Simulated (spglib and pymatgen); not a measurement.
# TbZnPd: one structure

A powder of TbZnPd is hexagonal.

Simulated powder pattern, Fe Kα, λ = 1.93735 Å (kinematic, ideal powder, no thermal factors, no anomalous dispersion; the 18 strongest lines at most, above 1 %, up to 2θ = 90°):

```
2θ (°)  I/Imax (%)
------  ----------
29.07          3.4
30.98           15
35.93           12
43.00          100
46.86           90
48.16           36
55.11           35
57.24           22
60.26           24
64.58          5.6
67.56           14
69.30          3.5
72.19          3.5
72.35          3.0
75.18           19
80.61           17
86.10           21
89.93          4.5
```

Question: Index the lines and give the lattice centring and cell parameters.

Answer: Centring P, a = b = 7.2532 Å, c = 3.8598 Å, α = β = 90.00°, γ = 120.00°. Lines: 29.07° (0001), 30.98° (1 1 -2 0), 35.93° (2 0 -2 0), 43.00° (1 1 -2 1), 46.86° (2 0 -2 1), 48.16° (2 1 -3 0), 55.11° (3 0 -3 0), 57.24° (2 1 -3 1), 60.26° (0002), 64.58° (2 2 -4 0), 67.56° (3 1 -4 0), 69.30° (1 1 -2 2), 72.19° (2 0 -2 2), 72.35° (2 2 -4 1), 75.18° (3 1 -4 1), 80.61° (2 1 -3 2), 86.10° (3 0 -3 2), 89.93° (4 1 -5 0). The structure behind the pattern has space group P-62m (No. 189); the lines alone need not fix it.

Coordinates from mp-1079386 of the Materials Project (computed, not measured). By spglib and pymatgen, symprec 0.01 Å.
